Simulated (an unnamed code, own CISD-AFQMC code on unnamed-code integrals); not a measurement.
H2BNO, SMILES `N=BO` (charge 0, multiplicity 1).

Cartesian coordinates (Å):
```xyz
5

N     -1.1818     0.0079     0.0068
B      0.0484     0.0983    -0.1163
O      1.3666     0.2294    -0.2941
H     -2.1638    -0.0526     0.1116
H      1.9307    -0.2830     0.2921
```
Charge 0, spin multiplicity 1.

Frozen-core energies in cc-pVDZ from the unnamed code at a geometry from B3LYP-D3(BJ)/def2-TZVP; the HF reference has <S^2> = 0.00 and the T1 diagnostic is 0.015.

```json
[
 {"level": "HF", "energy (Ha)": "-155.21521"},
 {"level": "MP2", "energy (Ha)": "-155.64232"},
 {"level": "CCSD", "energy (Ha)": "-155.65631"},
 {"level": "CCSD(T)", "energy (Ha)": "-155.66925"}
]
```

### Question
Estimate the energies of CCSDT, phaseless AFQMC, CISD trial (own CISD-AFQMC code on the unnamed code integrals; ±0.40 mHa) and CCSDT(Q), and give each level's difference from CCSDT(Q).

### Answer

```json
[
 {"level": "MP2", "energy (Ha)": "-155.64232", "difference from CCSDT(Q) (mHa)": "28.86"},
 {"level": "CCSD", "energy (Ha)": "-155.65631", "difference from CCSDT(Q) (mHa)": "14.87"},
 {"level": "CCSD(T)", "energy (Ha)": "-155.66925", "difference from CCSDT(Q) (mHa)": "1.93"},
 {"level": "CCSDT", "energy (Ha)": "-155.66976", "difference from CCSDT(Q) (mHa)": "1.42"},
 {"level": "phaseless AFQMC, CISD trial (own CISD-AFQMC code on the unnamed code integrals; ±0.40 mHa)", "energy (Ha)": "-155.67076", "difference from CCSDT(Q) (mHa)": "0.41"},
 {"level": "CCSDT(Q)", "energy (Ha)": "-155.67118", "difference from CCSDT(Q) (mHa)": "0.00"}
]
```
